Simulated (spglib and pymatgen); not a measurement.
# Nb$_{3}$Pd: one structure

Space group Cmmm (No. 65); a = 3.4452 Å, b = 4.4347 Å, c = 9.0767 Å, α = β = γ = 90.00°

```
atom  site  symmetry       x       y       z
----  ----  --------  ------  ------  ------
Nb      4l       mm2  0.0000  0.5000  0.2398
Nb      2d       mmm  0.5000  0.5000  0.5000
Pd      2a       mmm  0.0000  0.0000  0.0000
```

Question: Compute the powder pattern for Cu Kα radiation (λ = 1.54184 Å).

Answer: Simulated powder pattern, Cu Kα, λ = 1.54184 Å (kinematic, ideal powder, no thermal factors, no anomalous dispersion; the 30 strongest lines at most, above 1 %, up to 2θ = 90°):

| 2θ (°) | I/Imax (%) | hkl |
|---|---|---|
| 9.74 | 2.8 | (001) |
| 38.58 | 100 | (112) |
| 39.72 | 22 | (004) |
| 40.69 | 22 | (020) |
| 44.80 | 1.1 | (113) |
| 53.17 | 9.6 | (200) |
| 58.17 | 14 | (024) |
| 68.37 | 8.6 | (204) |
| 69.04 | 8.6 | (220) |
| 71.34 | 15 | (116) |
| 72.65 | 15 | (132) |
| 82.71 | 10 | (224) |
| 85.60 | 2.2 | (008) |
| 88.11 | 2.3 | (040) |

The structure is the DFT-relaxed one (GGA, GGA+U or r2SCAN) of Materials Project entry mp-1220635. By spglib and pymatgen, symprec 0.01 Å.
